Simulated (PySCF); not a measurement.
Gas-phase reaction: InH₂Cl + InF₃ + InCl → 2 HCl + 3 InF

Computed with PySCF and rigid-rotor harmonic-oscillator thermochemistry at 1 bar. † marks an energy on the PBE0/def2-TZVP geometry and frequencies; other levels use their own. CCSD(T) freezes the core. All species are closed-shell singlets. B3LYP is the form with VWN-RPA correlation. In: scalar-relativistic def2 core potential, no spin-orbit coupling. InH₂Cl: computed as isolated molecules; such fragments, hydroxides, amides, oligomers or adducts are transient or little studied in the gas. CCSD(T) isn't extrapolated to the basis-set limit; its ΔH°(298 K) is 9.8 kJ in def2-SVP and -5.8 kJ in def2-TZVPP. The harmonic model lacks anharmonicity and excited electronic states, which grow with temperature; levels with a mode under 35 cm⁻¹ are left out.

ΔH° and ΔS° at 298 K: B3LYP/def2-TZVP† -53 kJ, 248 J/K; CCSD(T)/def2-SVP† 10 kJ, 248 J/K; PBE/def2-SVP -13 kJ, 245 J/K.

With the heat capacities included, give log10 K (1 bar) at 800, 1200, 1600, 1800, 2500 K from B3LYP/def2-TZVP†, CCSD(T)/def2-SVP†, PBE/def2-SVP.


```json
[
 {"T (K)": "800", "B3LYP/def2-TZVP†": "16.3", "CCSD(T)/def2-SVP†": "12.2", "PBE/def2-SVP": "13.5"},
 {"T (K)": "1200", "B3LYP/def2-TZVP†": "14.9", "CCSD(T)/def2-SVP†": "12.2", "PBE/def2-SVP": "13.0"},
 {"T (K)": "1600", "B3LYP/def2-TZVP†": "14.1", "CCSD(T)/def2-SVP†": "12.1", "PBE/def2-SVP": "12.6"},
 {"T (K)": "1800", "B3LYP/def2-TZVP†": "13.9", "CCSD(T)/def2-SVP†": "12.0", "PBE/def2-SVP": "12.5"},
 {"T (K)": "2500", "B3LYP/def2-TZVP†": "13.2", "CCSD(T)/def2-SVP†": "11.9", "PBE/def2-SVP": "12.1"}
]
```
